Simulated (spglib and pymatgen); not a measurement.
# LaSm$_{3}$ in P6₃/mmc

```cif
data_La2Sm6
_chemical_formula_sum 'La2 Sm6'
_space_group_name_H-M_alt 'P63/mmc'
_space_group_IT_number 194
_space_group_name_Hall '-P 6c 2c'
_cell_length_a 7.48507
_cell_length_b 7.48507
_cell_length_c 5.83988
_cell_angle_alpha 90.000
_cell_angle_beta 90.000
_cell_angle_gamma 120.000
loop_
_atom_site_label
_atom_site_type_symbol
_atom_site_symmetry_multiplicity
_atom_site_Wyckoff_symbol
_atom_site_fract_x
_atom_site_fract_y
_atom_site_fract_z
_atom_site_occupancy
La1 La 2 d 0.66667 0.33333 0.25000 1
Sm1 Sm 6 h 0.16572 0.33143 0.25000 1
```

Problem. Describe the stacking of atomic layers parallel to (100) and the surface mesh of an ideal cut.

Solution. Surface mesh 5.840 Å × 7.485 Å, angle 90.0°, area 43.71 Å². The stacking repeats (up to a lateral shift) every 6.482 Å. Layers (atoms within 0.1 Å grouped), per mesh:

| layer | height (Å) | atoms | gap to next (Å) |
|---|---|---|---|
| 1 | 0.01 | La Sm | 1.08 |
| 2 | 1.09 | Sm2 | 2.15 |
| 3 | 3.23 | Sm2 | 1.08 |
| 4 | 4.32 | Sm La | 2.17 |

Coordinates from mp-1185166 of the Materials Project (computed, not measured). Analysis: spglib and pymatgen, 0.01 Å.
